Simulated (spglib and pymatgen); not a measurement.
Simulated powder pattern, Fe Kα, λ = 1.93735 Å (kinematic, ideal powder, no thermal factors, no anomalous dispersion; the 14 strongest lines at most, above 1 %, up to 2θ = 90°):

```
2θ (°)  I/Imax (%)
------  ----------
26.86           65
44.57          100
52.81           34
64.87           17
71.53           15
82.12           38
88.33           12
```

**Question.** To which candidate does the pattern belong?
(A) IrO2, Pa-3 (No. 205), a = b = c = 4.9034 Å, α = β = γ = 90.00°
(B) Ce7Ir3, P6₃mc (No. 186), a = b = 9.8804 Å, c = 6.1373 Å, α = β = 90.00°, γ = 120.00°
(C) Sr2Ir, Fm-3m (No. 225), a = b = c = 7.2245 Å, α = β = γ = 90.00°
(D) Ce2Ir7, R-3m, hexagonal axes (No. 166), a = b = 5.3264 Å, c = 39.6142 Å, α = β = 90.00°, γ = 120.00°

**Answer.** C, Sr2Ir, Fm-3m (No. 225), a = b = c = 7.2245 Å, α = β = γ = 90.00°

Other candidates: Ce7Ir3, DFT-relaxed, Materials Project mp-1106112; Ce2Ir7, DFT-relaxed, Materials Project mp-1190097; IrO2, DFT-relaxed, Materials Project mp-1095353.

Structure: Materials Project mp-1062620, relaxed with DFT. By spglib and pymatgen, symprec 0.01 Å.
